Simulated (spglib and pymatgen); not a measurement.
## SrCaPb₆: a form to analyse

Consider the following.

```
SrCaPb6
1.0
    4.96147     0.00000     0.00000
    0.00000     4.96147     0.00000
    0.00000     0.00000     9.91244
Sr Ca Pb
1 1 6
Direct
  0.00000   0.00000   0.50000
  0.00000   0.00000   0.00000
  0.50000   0.00000   0.24479
  0.50000   0.00000   0.75521
  0.00000   0.50000   0.24479
  0.00000   0.50000   0.75521
  0.50000   0.50000   0.00000
  0.50000   0.50000   0.50000
```

Task: What is the symmetry of this crystal? Give space group, standard cell and sites.

Result: Tetragonal, point group 4/mmm, Pearson symbol tP8; the primitive cell holds 8 atoms. Sites, in one of the equivalent choices of origin:

Space group P4/mmm (No. 123); a = 4.9615 Å, b = 4.9615 Å, c = 9.9124 Å, α = 90.00°, β = 90.00°, γ = 90.00°

```csv
atom,site,symmetry,x,y,z
Sr,1b,4/mmm,0.0000,0.0000,0.5000
Ca,1a,4/mmm,0.0000,0.0000,0.0000
Pb,4i,2mm.,0.0000,0.5000,0.2448
Pb,1c,4/mmm,0.5000,0.5000,0.0000
Pb,1d,4/mmm,0.5000,0.5000,0.5000
```

Structure: Materials Project mp-1218699, relaxed with DFT. Analysis: spglib and pymatgen, 0.01 Å.
